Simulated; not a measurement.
# Lattice dynamics of SiGe2 (model cell, started as antifluorite), part 2 of 2

The cell of SiGe2 (model cell, started as antifluorite) is at rest. What are its phonons? After the zone centre comes a 4×4×4 q mesh on a 12×12×12 k mesh.

DFT PBEsol, scalar-relativistic, plane waves, PAW.

So far. Step 2 (Zone-centre response): Before it was imposed, the acoustic sum rule was missed by 1.6e-5 eV/Å². Small misses are needed for a sound result but don't prove that mesh and cutoff are converged. The lowest optical mode is real, 139 cm⁻¹.

The structure was built from a prototype and need not be the compound's stable phase.

## 3. The dispersion (continued)

Interpolated from a 4×4×4 q mesh. The phonon branches at the labelled points (cm⁻¹):

```tsv
point	branch 1	branch 2	branch 3	branch 4	branch 5	branch 6	branch 7	branch 8	branch 9
Γ	0	0	0	139	139	139	232	232	232
halfway	-30	-30	74	109	109	111	198	216	216
X	50	50	80	85	85	119	186	213	213
halfway	46	46	68	82	88	117	193	214	219
U	34	37	44	78	97	119	205	218	225
jump to K	34	37	44	78	97	119	205	218	225
halfway	-41	-16	85	88	105	123	213	220	222
Γ	0	0	0	139	139	139	232	232	232
halfway	13	13	59	94	121	121	217	224	224
L	34	34	58	102	112	112	193	219	219
halfway	-14	22	58	90	102	121	211	220	222
W	-28	41	41	66	89	111	216	216	217
halfway	32	47	67	72	89	114	198	216	220
X	50	50	80	85	85	119	186	213	213
```

The phonon branches as a text plot (rows in cm⁻¹):

```
    226 |****           ****   *****************    ****    **
    215 |   **********************          **  *****************
    203 |    ***         **                   **   ***      **
    192 |       *********                       ***           ***
    180 |
    168 |
    157 |
    145 |
    133 |***                      *********
    122 |   ***     *****************    * ***       ****      **
    110 |    **** **        ********      *   ********   ******
     98 |       **       ***     *         *******  *****
     87 |       * *******      **                     ** ********
     75 |      *     ** *******  *                      *    ****
     64 |    **        *    *     **       **    ******  *****
     52 |   *       *****  *              *  * **      **   * ***
     40 |         **   ****         *    *    *          ******
     29 |  *              **         *        ********
     17 | **                *       *   *   **     *  * *    *
      5 |** *    *                ** *******           *    *
     -6 |                  * **      *              *
    -18 |    **                ******                ** *
    -30 |      **           *    *                       ***
    -41 |                    ****
         Γ           X  U|K            Γ         L        W     X
```

Tetrahedra on a 20×20×20 mesh, mean over bins of 5 cm-1. Interpolated from a 4×4×4 q mesh. The phonon density of states by wavenumber; read off at these points:

```tsv
wavenumber (cm⁻¹)	phonon density of states (1/cm⁻¹/cell)
-48	9.6e-4
-38	0.0287
-32	0.0285
-22	0.0384
-18	0.0304
-8	0.015
-2	0.0136
8	0.0138
12	0.0186
22	0.0229
28	0.0288
38	0.0153
42	0.0136
52	0.0148
58	0.0314
68	0.0322
72	0.0383
82	0.0398
88	0.0361
98	0.0655
102	0.0652
112	0.0926
118	0.0925
128	0.0115
132	0.00607
142	0
148	0
158	0
162	0
172	0
178	0
188	0.00541
192	0.0126
202	0.0409
208	0.0541
218	0.128
222	0.265
232	0.00209
```

The partial phonon density of states has structure finer than the step of the table below, so its rows give means over 10 cm⁻¹, whole bins alone (the curve runs from -57.2 to 249 cm⁻¹). Peaks (cm⁻¹: height): Ge -22.5: 0.0333, 31.5: 0.0261, 114.4: 0.0948, 220.4: 0.0642; Si 220.4: 0.196.

Phonopy on the run's constants, 17x17x17 mesh, Gaussian sigma 2.2 cm-1. Interpolated from a 4×4×4 q mesh. Table of partial phonon density of states by wavenumber; means over each step; values in 1/cm⁻¹/cell:

```tsv
wavenumber (cm⁻¹)	Ge	Si
-50	0.00109	3.4e-4
-40	0.0148	0.00452
-30	0.0248	0.00757
-20	0.0286	0.00856
-10	0.0124	0.00352
0	0.00563	0.00155
10	0.0134	0.00398
20	0.0167	0.00524
30	0.0223	0.00734
40	0.0125	0.00388
50	0.0124	0.00328
60	0.0275	0.00543
70	0.0329	0.00366
80	0.0391	0.00255
90	0.0479	0.00210
100	0.0641	0.00150
110	0.0828	0.00101
120	0.0632	4.1e-4
130	0.00994	5.0e-5
140	0.00129	1.9e-6
150	4.0e-7	0
160	0	0
170	0	0
180	1.3e-5	3.6e-4
190	8.4e-4	0.00879
200	0.00503	0.0262
210	0.0112	0.0438
220	0.0438	0.135
230	0.00548	0.0190
240	1.4e-5	7.6e-5
```

Symmetry leaves 8 wavevectors to solve. The lowest mode among them, the acoustic zeros apart, lies at q = (0, 0.25, -0.25) and is imaginary, 46.4i cm⁻¹, so the energy falls along it.

## 4. Isotope substitution, element Ge, natural mass 72.63 amu

An isotope changes the mass and not the force constants, so no new electronic calculation is needed; the shifts show which modes move this element.

The same force constants with the mass of Ge changed from 72.630 to 75.921 u (phonopy, no LO-TO term). Both lists are sorted by frequency; levels can cross, so a row need not hold one and the same mode. Modes under 3 cm⁻¹ are left out. Isotope shifts, by row:

```tsv
q	rank	natural mass (cm⁻¹)	changed mass (cm⁻¹)
0 0 0	4	139	136
0 0 0	5	139	136
0 0 0	6	139	136
0 0 0	7	232.3	231.5
0 0 0	8	232.3	231.5
0 0 0	9	232.3	231.5
0 0 0.25	1	13.03	12.8
0 0 0.25	2	13.03	12.8
0 0 0.25	3	58.7	57.64
0 0 0.25	4	93.58	91.53
0 0 0.25	5	120.7	118.1
0 0 0.25	6	120.7	118.1
0 0 0.25	7	217.1	216.3
0 0 0.25	8	224.4	223.4
0 0 0.25	9	224.4	223.4
0 0 -0.5	1	33.78	33.23
0 0 -0.5	2	33.78	33.23
0 0 -0.5	3	58.1	57.04
0 0 -0.5	4	102.4	100.2
0 0 -0.5	5	111.9	109.5
0 0 -0.5	6	111.9	109.5
0 0 -0.5	7	193.1	192.3
0 0 -0.5	8	219.3	218.1
0 0 -0.5	9	219.3	218.1
0 0.25 0.25	1	-30	-29.48
0 0.25 0.25	2	-30	-29.48
0 0.25 0.25	3	73.61	72.17
0 0.25 0.25	4	108.7	106.4
0 0.25 0.25	5	108.7	106.4
0 0.25 0.25	6	111.2	108.7
0 0.25 0.25	7	198.3	197.8
0 0.25 0.25	8	216.2	215.1
0 0.25 0.25	9	216.2	215.1
```

A mode of this element alone would shift by -2.19 %. The highest zone-centre frequency without the field goes from 232.3 to 231.5 cm⁻¹ (-0.3 %). The product of the frequency ratios over all optical modes at Γ is 0.926; the product rule, (m/m′)^(3k/2) (M′/M)^(3/2) with k = 2 such atoms and M the mass of the cell, gives 0.926.

## 5. Another isotope, element Si, natural mass 28.085 amu

The same for Si, from 28.09 to 29.97 u.

A mode of this element alone would shift by -3.20 %. The highest zone-centre frequency without the field goes from 232.3 to 226.1 cm⁻¹ (-2.7 %). The product of the frequency ratios over all optical modes at Γ is 0.922; the product rule, (m/m′)^(3k/2) (M′/M)^(3/2) with k = 1 such atoms and M the mass of the cell, gives 0.922.

## 6. Results

```
space group (within 0.01 Å)                             : Fm-3m
volume per atom                                         : 19.1 Å³
electronic character                                    : no gap on this mesh
highest optical mode at the zone centre (no LO-TO term) : 232 cm⁻¹
lowest optical zone-centre mode                         : 139 cm⁻¹
lowest mode on the q mesh (acoustic modes at Γ apart)   : -46.4 cm⁻¹
highest frequency on the path or at a solved wavevector : 232 cm⁻¹
imaginary modes on the 4×4×4 q mesh                     : yes
```

**Reading.** Modes are clearly imaginary (beyond 10i cm⁻¹) at 4 of the 8 irreducible wavevectors, most at q = (0, 0.25, -0.25) (46.4i cm⁻¹), so this structure is not a minimum of the energy. The optical modes at Γ span 139 to 232 cm⁻¹. The highest mode in this list at Γ, 232.3 cm⁻¹, is mostly motion of Si (84 % of the kinetic energy). With no gap, or one that is small against the smearing, the frequencies hang on the k mesh and the smearing, most of all near Kohn anomalies. The starting cell was built on a prototype and not taken from a measurement, so the phase need not exist. These are harmonic frequencies at zero temperature: anharmonic shifts, linewidths and thermal expansion are left out.

Wall times in the study that this comes from, which may hold more runs than are used here (PBEsol, SiGe2, cutoff 420 eV), all on 4 threads of Arm Neoverse V2, shared host:

| run | atoms | k-mesh | q-mesh | runs | wall time |
| --- | --- | --- | --- | --- | --- |
| SCF | 3 | 6×6×6 | – | 1 | 0.88 s |
| cell relaxation | 3 | 10×10×10 | – | 2 | 1.5 to 3.9 s each |
| cell relaxation | 3 | 12×12×12 | – | 1 | 2.8 s |
| DFPT phonons | 3 | 12×12×12 | – | 1 | 11 s |
| DFPT phonons | 3 | 12×12×12 | 4×4×4 | 1 | 6.1 min |
| SCF | 12 | 8×6×4 | – | 8 | 11 to 13 s each |
| cell relaxation | 12 | 8×6×4 | – | 1 | 4.4 min |
| SCF | 12 | 8×8×4 | – | 24 | 7.5 to 19 s each |
| cell relaxation | 12 | 8×8×4 | – | 3 | 2.4 to 3.2 min each |

[Logs are printed without paths, hosts, clocks, repeated set-up lines and the standing remarks that a program may print on its own settings, such as how far it seeks lower states.]

[Hosts, paths, dates, database ids (printed as entryN), source tags and the programs' standing remarks are cut or masked in the printed files.]
